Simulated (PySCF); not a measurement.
Gas-phase reaction: 2 SbCl5 = Sb2 + 5 Cl2

Energies from PySCF, thermal terms from the rigid-rotor harmonic-oscillator model, ideal gas at 1 bar. † marks an energy on the PBE0/def2-TZVP geometry and frequencies; other levels use their own. MP2 freezes the core. All species are closed-shell singlets. Sb: scalar-relativistic def2 core potential, no spin-orbit coupling. MP2 isn't extrapolated to the basis-set limit.

| level | ΔH°(298 K), kJ |
|---|---|
| BLYP/def2-TZVP† | 880 |
| M06-2X/def2-TZVP† | 1145 |
| MP2/def2-SVP† | [?] |
| PBE0/def2-SVP† | 1087 |
| PBE0/def2-TZVP | [?] |

Task: Complete the blanks.

Result: 
- MP2/def2-SVP†, ΔH°(298 K), kJ: 1075
- PBE0/def2-TZVP, ΔH°(298 K), kJ: 1040
